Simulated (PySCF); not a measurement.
Gas-phase reaction: GaHCl₂ + 2 HCl ⇌ GaH₃ + 2 Cl₂

Energies from PySCF (xtb for GFN2), thermal terms from the rigid-rotor harmonic-oscillator model, ideal gas at 1 bar. † marks an energy on the PBE0/def2-TZVP geometry and frequencies; other levels use their own. All species are closed-shell singlets. Ga: all electrons, no relativistic terms. GaHCl₂, GaH₃: computed as isolated molecules; such fragments, hydroxides, amides, oligomers or adducts are transient or little studied in the gas.

PBE0/def2-SVP† gives ΔH°(298 K) = 620 kJ.

### Question
What do ωB97M-V/def2-TZVP†, PBE0/def2-TZVP, GFN2-xTB give?

### Answer
ωB97M-V/def2-TZVP†: 580 kJ; PBE0/def2-TZVP: 579 kJ; GFN2-xTB: 509 kJ. For scale, ΔH°(298 K) is 620 kJ at this level, 580 kJ at ωB97M-V/def2-TZVP†, and runs from 509 to 667 kJ over the 20 levels computed.
